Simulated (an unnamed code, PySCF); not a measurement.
Species: propan-2-ol, C3H8O, net charge 0, singlet state. SMILES: C(C)(O)C
Coordinates optimised at B3LYP-D3(BJ)/def2-TZVP (unnamed code):
```
C
H 1 1.0990
O 1 1.4321 2 109.08
H 3 0.9632 1 108.59 2 64.90
C 1 1.5170 2 108.77 3 -115.69
H 5 1.0902 1 110.41 2 60.35
H 5 1.0911 6 108.64 1 121.46
H 5 1.0918 6 108.33 7 117.84
C 1 1.5228 2 108.86 3 121.37
H 9 1.0919 1 110.24 2 180.00
H 9 1.0921 10 108.60 1 121.71
H 9 1.0933 10 108.30 11 116.63
```


Quantity: enthalpy of formation at 298 K (from the atomisation energy, B3LYP-D3(BJ)/def2-TZVP harmonic zero-point and thermal terms from PySCF, and the atoms' enthalpies of formation in the G2/97 table; no spin-orbit terms, and no core term in the frozen-core levels), in kcal/mol. Valence correlation only, unless marked. Open shells are spin-unrestricted. Spin-orbit coupling is left out. Non-relativistic. The coupled-cluster limit lacks core correlation, which all-electron functionals hold. CBS(X,Y): correlation extrapolated as X^-3; Hartree-Fock from the larger set. The bracket is a focal-point correction in the basis named.

```
level                                                     program  enthalpy of formation at 298 K (kcal/mol)  minus last row
-------------------------------------------------  --------------  -----------------------------------------  --------------
HF/6-31G*                                                 unnamed                                      226.5           292.0
HF/cc-pVDZ                                                unnamed                                      235.2           300.7
revPBE-D4/def2-TZVPD                              unnamed + dftd4                                      -57.0             8.5
PBE0/def2-SVP                                             unnamed                                      -70.4            -4.9
PBE0-D3(BJ)/def2-TZVPD                            unnamed + dftd3                                      -66.1            -0.6
PBE0/def2-TZVPD                                           unnamed                                      -62.3             3.2
BHLYP/def2-TZVPD                                          unnamed                                      -29.3            36.2
r2SCAN0/def2-TZVPD                                        unnamed                                      -49.6            15.9
LC-wPBE-D3(BJ)/def2-TZVPD                         unnamed + dftd3                                      -64.3             1.2
SCS-MP2/STO-3G                                            unnamed                                      -57.8             7.7
SCS-MP2/cc-pVDZ                                           unnamed                                        8.9            74.4
CCSD/cc-pVTZ                                              unnamed                                      -26.3            39.2
CCSD(T)/aug-cc-pVDZ                                       unnamed                                        0.7            66.2
RI-MP2/CBS(cc-pVTZ,cc-pVQZ)+[CCSD(T)-MP2]/cc-pVDZ         unnamed                                      -67.4            -1.9
RI-MP2/CBS(cc-pVTZ,cc-pVQZ)+[CCSD(T)-MP2]/cc-pVTZ         unnamed                                      -65.5             0.0
```
